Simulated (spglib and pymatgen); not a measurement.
Pr3OsI3: monoclinic, a = 9.3365 Å, b = 4.3603 Å, c = 12.6714 Å, α = 90.00°, β = 92.95°, γ = 90.00°.

Problem. Compute d for (3 1 -2) and (103) and their interplanar angle.

Solution. d(3 1 -2) = 2.385 Å, d(103) = 3.771 Å, angle between normals 90.0°; both lie in the zone [3 -11 -1].

Problem. Give the spacings of the planes (-1 2 3) and (-1 -1 3) and the angle between them.

Solution. d(-1 2 3) = 1.905 Å, d(-1 -1 3) = 2.915 Å, angle between normals 102.9°; both lie in the zone [301].

Problem. Give the spacings of the planes (0 2 -1) and (2 -1 3) and the angle between them.

Solution. d(0 2 -1) = 2.148 Å, d(2 -1 3) = 2.500 Å, angle between normals 132.1°; both lie in the zone [5 -2 -4].

Coordinates from mp-570779 of the Materials Project (computed, not measured). Analysis: spglib and pymatgen, 0.01 Å.
